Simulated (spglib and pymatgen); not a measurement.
**Mg2SnO4 in Imma**

Space group Imma (No. 74); a = 6.044 Å, b = 6.223 Å, c = 8.605 Å, α = β = γ = 90.00°

```tsv
atom	site	symmetry	x	y	z
Mg	4e	mm2	0.0000	0.7500	0.1382
Mg	4c	.2/m.	0.2500	0.2500	0.2500
Sn	4b	2/m..	0.0000	0.0000	0.5000
O	8i	.m.	0.2662	0.2500	0.0034
O	8h	m..	0.0000	0.0184	0.2641
```

In the conventional cell, repeated periodically, the Mg atom at (0.2500, 0.2500, 0.2500) of the first cell is removed; no atom relaxes.

**Question.** Give the symmetry of the changed crystal and its independent sites.

**Answer.** Monoclinic, point group 2/m (order 4, from 8), Pearson symbol mP27. (No energy is implied.) Sites in one of the equivalent settings:

Space group P2/m (No. 10); a = 6.044 Å, b = 6.223 Å, c = 8.605 Å, α = β = γ = 90.00°

| atom | site | symmetry | x | y | z |
|---|---|---|---|---|---|
| Mg | 2n | m | 0.2500 | 0.5000 | 0.1118 |
| Mg | 2m | m | 0.2500 | 0.0000 | 0.3882 |
| Mg | 1d | 2/m | 0.5000 | 0.0000 | 0.0000 |
| Sn | 4o | 1 | 0.2500 | 0.2500 | 0.7500 |
| O | 2m | m | 0.5162 | 0.0000 | 0.2466 |
| O | 2n | m | 0.0162 | 0.5000 | 0.7466 |
| O | 2m | m | 0.0162 | 0.0000 | 0.7534 |
| O | 2n | m | 0.5162 | 0.5000 | 0.2534 |
| O | 4o | 1 | 0.2500 | 0.2684 | 0.5141 |
| O | 4o | 1 | 0.7500 | 0.2316 | 0.0141 |
| Mg | 1f | 2/m | 0.0000 | 0.5000 | 0.5000 |
| Mg | 1h | 2/m | 0.5000 | 0.5000 | 0.5000 |

Coordinates from mp-34022 of the Materials Project (computed, not measured). (spglib and pymatgen; tolerance 0.01 Å.)
